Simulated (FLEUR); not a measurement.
# Collinear magnetic orders of 1 ML Fe on Cu(001), 2 substrate layers with FLEUR

A self-consistent run ends on one state, which hangs on the start. Several orders of 1 ML Fe on Cu(001), 2 substrate layers are started in FLEUR and their energies compared.

Method: LDA (VWN); all-electron FLAPW film, Dirac cores, scalar-relativistic bands, in FLEUR MaX-R8.1.

**1. Starting point**

The cell holds 3 atoms: 2 Cu and 1 Fe. Its edges and angles: a = 2.556 Å, b = 2.556 Å, c = 17.589 Å, α = 90.0°, β = 90.0°, γ = 90.0°. Pseudomorphic film on a typed substrate lattice, hard-sphere layer spacings, unrelaxed. Vacuum lies along c.

Structure file:

```xyz
3
Lattice="2.5562 0.0000 0.0000 0.0000 2.5562 0.0000 0.0000 0.0000 17.5893" Properties=species:S:1:pos:R:3
Cu    0.0000    0.0000    7.0000
Cu    1.2781    1.2781    8.8075
Fe    0.0000    0.0000   10.5893
```

**2. Run 1 (ferro +)**

The parallel start comes first: it shows whether parallel moments hold.

inpgen writes inp.xml from crystal.txt; cutoffs, mixing, functional, smearing and local orbitals are then set in the file. The k list default-1 (kpts.xml, not shown) is a Γ-centred 10×10×1 mesh; where the ranks do not divide the number of points, some are split in two of half the weight.

Input file inp.xml:

```
<?xml version="1.0" encoding="UTF-8" standalone="no"?>
<fleurInput fleurInputVersion="0.39">
   <comment>
      FeCu2
   </comment>
   <calculationSetup>
      <cutoffs Kmax="3.6" Gmax="10.8" GmaxXC="10.8" numbands="0"/>
      <scfLoop itmax="120" minDistance="0.00002" maxIterBroyd="15" imix="Anderson" alpha="0.03" precondParam="0.0" spinf="2.0" sdNocoIR="T"/>
      <coreElectrons ctail="T" frcor="F" kcrel="0" coretail_lmax="0"/>
      <xcFunctional name="vwn" relativisticCorrections="F"/>
      <magnetism jspins="2"/>
      <soc l_soc="F" theta="0.0" phi="0.0" spav="F"/>
      <expertModes spex="0" secvar="F"/>
      <geometryOptimization l_f="F" forcealpha="1.0" forcemix="BFGS" epsdisp="0.00001" epsforce="0.00001"/>
      <ldaU l_linMix="F" mixParam="0.05" spinf="1.0"/>
   </calculationSetup>
   <cell>
      <bzIntegration valenceElectrons="38.0" mode="hist" fermiSmearingEnergy="0.00183747">
         <kPointListSelection listName="default-1"/>
         <xi:include xmlns:xi="http://www.w3.org/2001/XInclude" href="kpts.xml"> </xi:include>
      </bzIntegration>
      <xi:include xmlns:xi="http://www.w3.org/2001/XInclude" href="sym.xml"> </xi:include>
      <filmLattice scale="1.0" dVac="12.14" dTilda="14.64">
         <bravaisMatrixFilm>
            <row-1>    4.8305009121673983     0.0000000000000000</row-1>
            <row-2>    0.0000000000000000     4.8305009121673983</row-2>
         </bravaisMatrixFilm>
         <vacuumEnergyParameters vacuum="1" spinUp="-.25" spinDown="-.25"/>
         <vacuumEnergyParameters vacuum="2" spinUp="-.25" spinDown="-.25"/>
      </filmLattice>
   </cell>
   <atomSpecies>
      <species name="Copper (Cu)" element="Cu" atomicNumber="29">
         <mtSphere radius="2.28" gridPoints="753" logIncrement="0.016"/>
         <atomicCutoffs lmax="8" lnonsphr="6"/>
         <electronConfig flipSpins="F">
            <coreConfig>(1s1/2) (2s1/2) (2p1/2) (2p3/2) (3s1/2) (3p1/2) (3p3/2)</coreConfig>
            <valenceConfig>(4s1/2) (3d3/2) (3d5/2)</valenceConfig>
            <stateOccupation state="(4s1/2)" spinUp="0.500000" spinDown="0.500000"/>
         </electronConfig>
         <energyParameters s="4" p="4" d="3" f="4"/>
      </species>
      <species name="Iron (Fe) 2.801" element="Fe" atomicNumber="26">
         <mtSphere radius="2.28" gridPoints="753" logIncrement="0.016"/>
         <atomicCutoffs lmax="8" lnonsphr="6"/>
         <electronConfig flipSpins="F">
            <coreConfig>(1s1/2) (2s1/2) (2p1/2) (2p3/2)</coreConfig>
            <valenceConfig>(3s1/2) (3p1/2) (3p3/2) (4s1/2) (3d3/2) (3d5/2)</valenceConfig>
            <stateOccupation state="(3d3/2)" spinUp="1.4005" spinDown="0.9995"/>
            <stateOccupation state="(3d5/2)" spinUp="3.0" spinDown="0.6"/>
         </electronConfig>
         <energyParameters s="4" p="4" d="3" f="4"/>
         <lo type="SCLO" l="0" n="3" eDeriv="0"/>
         <lo type="SCLO" l="1" n="3" eDeriv="0"/>
      </species>
   </atomSpecies>
   <atomGroups>
      <atomGroup species="Copper (Cu)">
         <filmPos label="                   1">.0000000000 .0000000000 -3.3914075774</filmPos>
         <force calculate="T" relaxXYZ="TTT"/>
      </atomGroup>
      <atomGroup species="Copper (Cu)">
         <filmPos label="                   2">1.000/2.000 1.000/2.000 .0242644641</filmPos>
         <force calculate="T" relaxXYZ="TTT"/>
      </atomGroup>
      <atomGroup species="Iron (Fe) 2.801">
         <filmPos label="                   3">.0000000000 .0000000000 3.3914075774</filmPos>
         <force calculate="T" relaxXYZ="TTT"/>
      </atomGroup>
   </atomGroups>
   <output dos="F" band="F" slice="F">
      <bandDOS minEnergy="-.5*Htr" maxEnergy="0.5*Htr" sigma="0.015" storeEVData="T"/>
      <plotting iplot="0" polar="F">
         <plot TwoD="T" vec1="  1.0  0.0  0.0" vec2="  0.0  1.0  0.0" vec3="  0.0  0.0  1.0" zero="  0.0  0.0 -0.5" file="plot"/>
      </plotting>
      <moessbauerParams electricFieldGradient="F" isomerShift="F" coreHyperfine="F" valenceHyperfine="F"/>
   </output>
</fleurInput>
```

Input file crystal.txt:

```
FeCu2
&input film=T cartesian=F /
2.55619100000  0.00000000000  0.00000000000
0.00000000000  2.55619100000  0.00000000000
0.00000000000  0.00000000000  1.00000000000
1.8897261246
1.0 1.0 1.0

3
29 0.00000000000  0.00000000000  -3.39140757737
29 0.50000000000  0.50000000000  0.02426446405
26 0.00000000000  0.00000000000  3.39140757737 : 2.801

&kpt div1=10 div2=10 div3=1 gamma=T /
```

Run with:

```bash
$ OMP_NUM_THREADS=1 inpgen -f crystal.txt > inpgen.log  # inp.xml is then edited as shown
$ OMP_NUM_THREADS=1 mpirun -n 4 fleur_MPI > fleur.log
```

Output:

```text
Welcome to FLEUR        (www.flapw.de)
      MaX-Release 8.1          (www.max-centre.eu)

 ========== k-point set info ==========
 Selected k-point list: default-1
 k-point list type: mesh
 0 x 0 x 0
 Number of k points: 24

 ------------Calculation Setup---------------------------
 Number of MPI-tasks      :            4
 Number of PE/node        :            4
 Number of OMP-threads    :            1
 k-points in parallel     :            4
 pe's per k-point         :            1
 No of k-point loops      :            6
 Eigenvalue solver        :       lapack
 Number of basis functions:          300
 Approximate size of matrices (H+S) per k-point:         0.003 GB
 --------------------------------------------------------
 Iteration:     1   Distance:     118.56924785 me/bohr^3
 Iteration:     2   Distance:      47.62393374 me/bohr^3
 Iteration:     3   Distance:      27.22934962 me/bohr^3
 Iteration:     4   Distance:      23.10518047 me/bohr^3
 Iteration:     5   Distance:       8.79805062 me/bohr^3
 Iteration:     6   Distance:       8.26999575 me/bohr^3
 Iteration:     7   Distance:       7.13992681 me/bohr^3
 Iteration:     8   Distance:       5.41233036 me/bohr^3
 Iteration:     9   Distance:       3.94137088 me/bohr^3
 Iteration:    10   Distance:       2.34790088 me/bohr^3
[... 21 iterations left out ...]
 Iteration:    32   Distance:       0.00201045 me/bohr^3
 Iteration:    33   Distance:       0.00157377 me/bohr^3
 Iteration:    34   Distance:       0.00084552 me/bohr^3
 Iteration:    35   Distance:       0.00042982 me/bohr^3
 Iteration:    36   Distance:       0.00034781 me/bohr^3
 Iteration:    37   Distance:       0.00008562 me/bohr^3
 Iteration:    38   Distance:       0.00005089 me/bohr^3
 Iteration:    39   Distance:       0.00003576 me/bohr^3
 Iteration:    40   Distance:       0.00003761 me/bohr^3
 Iteration:    41   Distance:       0.00000700 me/bohr^3

 ********************************************************************
 Run finished successfully
 Stop message:
   all done
 ********************************************************************

--- out.xml (last complete iteration) ---
<iteration numberForCurrentRun="   41" overallNumber="   41">
         [... left out ...]
         <bandgap value="0.0088316273" units="eV"/>
         <sumValenceSingleParticleEnergies value="-27.7186700684" units="Htr"/>
         <FermiEnergy value="-0.1815474437" units="Htr"/>
         <valenceDensity>
            <mtCharges spin="1">
               <mtCharge atomType="1" total="4.9615198" s="0.2219937" p="0.1277662" d="4.6042313" f="0.0057235"/>
               <mtCharge atomType="2" total="5.0699013" s="0.2297775" p="0.1928883" d="4.6334559" f="0.0105393"/>
               <mtCharge atomType="3" total="8.7248085" s="1.1877149" p="3.1171407" d="4.4098751" f="0.0076959"/>
            </mtCharges>
            <mtCharges spin="2">
               <mtCharge atomType="1" total="4.9746289" s="0.2234978" p="0.1251341" d="4.6184056" f="0.0057985"/>
               <mtCharge atomType="2" total="5.0106302" s="0.2457808" p="0.2165895" d="4.5363527" f="0.0093150"/>
               <mtCharge atomType="3" total="5.9305290" s="1.1696628" p="3.1122544" d="1.6406110" f="0.0061467"/>
            </mtCharges>
            <spinDependentCharge spin="1" total="20.4369366" interstitial="1.5759660" mtSpheres="18.7562296" vacuum1="0.0611356" vacuum2="0.0436055"/>
            <spinDependentCharge spin="2" total="17.5630636" interstitial="1.5512933" mtSpheres="15.9157881" vacuum1="0.0533727" vacuum2="0.0426096"/>
            <totalCharge value="38.0000002165"/>
         </valenceDensity>
         [... left out ...]
         <allElectronCharges>
            <spinDependentCharge spin="1" total="43.4369365" interstitial="1.5808381" mtSpheres="41.7513428" vacuum1="0.0611356" vacuum2="0.0436201"/>
            <spinDependentCharge spin="2" total="40.5630636" interstitial="1.5561843" mtSpheres="38.9108824" vacuum1="0.0533727" vacuum2="0.0426242"/>
            <totalCharge value="84.0000001409"/>
         </allElectronCharges>
         <magneticMomentsInMTSpheres units="muBohr">
            <globalMagMoment atomType="1" vec="0.00000   0.00000  -0.01311"/>
            <localMagMoment atomType="1" vec="0.00000   0.00000  -0.01311"/>
            <globalMagMoment atomType="2" vec="0.00000   0.00000   0.05929"/>
            <localMagMoment atomType="2" vec="0.00000   0.00000   0.05929"/>
            <globalMagMoment atomType="3" vec="0.00000   0.00000   2.79428"/>
            <localMagMoment atomType="3" vec="0.00000   0.00000   2.79428"/>
         </magneticMomentsInMTSpheres>
         <moessbauerParams unitsHFF="kG" unitsIS="e/bohr^3" unitsEFG="Htr/bohr^2">
         </moessbauerParams>
         <totalEnergy value="    -4575.4965226030" units="Htr">
            <sumOfEigenvalues value="    -2663.9068143219">
               <coreElectrons value="-2636.1881442535"/>
               <valenceElectrons value="-27.7186700684"/>
            </sumOfEigenvalues>
            <densityCoulombPotentialIntegral value="-7068.3612027984"/>
            <densityEffectivePotentialIntegral value="-7311.5376433034"/>
            <chargeDenXCDenIntegral value="-183.6776284530"/>
            <FockExchangeEnergyValence value="0.0000000000"/>
            <FockExchangeEnergyCore value="0.0000000000"/>
            <atomTypeDependentContributions atomType="1">
               <electronNucleiInteractionDifferentMTs value="1987.2104760786"/>
               <MadelungTerm value="-4.5062943953"/>
            </atomTypeDependentContributions>
            <atomTypeDependentContributions atomType="2">
               <electronNucleiInteractionDifferentMTs value="1988.0285446336"/>
               <MadelungTerm value="-3.3609112076"/>
            </atomTypeDependentContributions>
            <atomTypeDependentContributions atomType="3">
               <electronNucleiInteractionDifferentMTs value="1517.0684431572"/>
               <MadelungTerm value="-5.0944522600"/>
            </atomTypeDependentContributions>
            <tkbTimesEntropy value="0.0009416517"/>
            <freeEnergy value="-4575.4974642548"/>
            <extrapolationTo0K value="-4575.4969934289"/>
         </totalEnergy>
         <densityConvergence units="me/bohr^3">
            <chargeDensity spin="1" distance="0.0000039728"/>
            <chargeDensity spin="2" distance="0.0000041491"/>
            <overallChargeDensity distance="0.0000070022"/>
            <spinDensity distance="0.0000041189"/>
         </densityConvergence>
      </iteration>
```

The job ended after 35 s (4 MPI ranks of Arm Neoverse V2, shared host; peak memory 0.29 GiB; 2.3 min of CPU time).

Spin moment in the muffin-tin sphere by atom:

```
atom  spin moment in the muffin-tin sphere (μB)
 Cu1                                      -0.01
 Cu2                                       0.06
 Fe3                                       2.79
```

Read from the output:

```yaml
free_energy: -124505.6288 eV
program_s_band_gap_on_this_mesh_in_a_metal_only_a_level_spacing: 0.008832 eV
magnetization: 2.874 μB
final_state: ferromagnetic
```

After 41 cycles the largest moment stands at 2.79 μB.

(Continued in part 2 of 3.)

[Logs and program files are shortened in this print: banners, set-up blocks, solver, clock and traceback lines can be left out without a mark of their own.]

[Logs are printed without paths, hosts, clocks, repeated set-up lines and the standing remarks that a program may print on its own settings, such as how far it seeks lower states.]

[Hosts, paths, dates, database ids (printed as entryN), source tags and the programs' standing remarks are cut or masked in the printed files.]

[Where a cell is said to come from a database of computed structures, the database is the Materials Project.]
